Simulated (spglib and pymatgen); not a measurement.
Total pair distribution g(r) of the ideal crystal, all pairs weighted alike, broadened by a Gaussian of σ = 0.08 Å:

```
r (Å) | g(r)
      1.0 |  0.00
      1.1 | # 0.16
      1.2 | ########## 1.26
      1.3 | ################# 2.17
      1.4 | ###### 0.80
      1.5 |  0.06
      1.6 |  0.00
      1.7 |  0.00
      1.8 |  0.00
      1.9 |  0.00
      2.0 |  0.00
      2.1 |  0.00
      2.2 |  0.01
      2.3 | ## 0.27
      2.4 | ######## 1.10
      2.5 | ########## 1.34
      2.6 | ###################### 2.90
      2.7 | ############################## 3.89
      2.8 | ######### 1.16
      2.9 | # 0.08
      3.0 | ## 0.23
      3.1 | ######### 1.17
      3.2 | ########## 1.26
      3.3 | ## 0.29
      3.4 |  0.02
      3.5 | # 0.18
      3.6 | ########## 1.24
      3.7 | ################ 2.06
      3.8 | ########### 1.36
      3.9 | ############# 1.70
      4.0 | ###################### 2.84
      4.1 | ############### 2.00
      4.2 | ### 0.38
      4.3 | ##### 0.60
      4.4 | ############ 1.50
      4.5 | ###### 0.81
      4.6 | # 0.09
      4.7 |  0.01
      4.8 | # 0.08
      4.9 | # 0.18
      5.0 | ### 0.39
      5.1 | ######### 1.22
      5.2 | ################ 2.09
      5.3 | ############ 1.59
      5.4 | ##### 0.61
      5.5 | # 0.11
      5.6 | ## 0.22
      5.7 | ######### 1.14
      5.8 | ################# 2.18
      5.9 | ############ 1.55
      6.0 | ######### 1.19
```

**Question.** Which structure gives this pair distribution?
A. Y2Ni7, R-3m, hexagonal axes (No. 166), a = b = 4.9379 Å, c = 36.1068 Å, α = β = 90.00°, γ = 120.00°
B. YSi2, P6/mmm (No. 191), a = b = 4.0755 Å, c = 3.9901 Å, α = β = 90.00°, γ = 120.00°
C. YC2, I4/mmm (No. 139), a = b = 3.6737 Å, c = 6.1861 Å, α = β = γ = 90.00°
D. W2C, Pbcn (No. 60), a = 4.7563 Å, b = 6.1110 Å, c = 5.2373 Å, α = β = γ = 90.00°

**Answer.** C, YC2, I4/mmm (No. 139), a = b = 3.6737 Å, c = 6.1861 Å, α = β = γ = 90.00°

Other candidates: W2C, DFT-relaxed, Materials Project mp-2034; Y2Ni7, DFT-relaxed, Materials Project mp-574339; YSi2, DFT-relaxed, Materials Project mp-2568.

Coordinates from mp-313 of the Materials Project (computed, not measured). By spglib and pymatgen, symprec 0.01 Å.
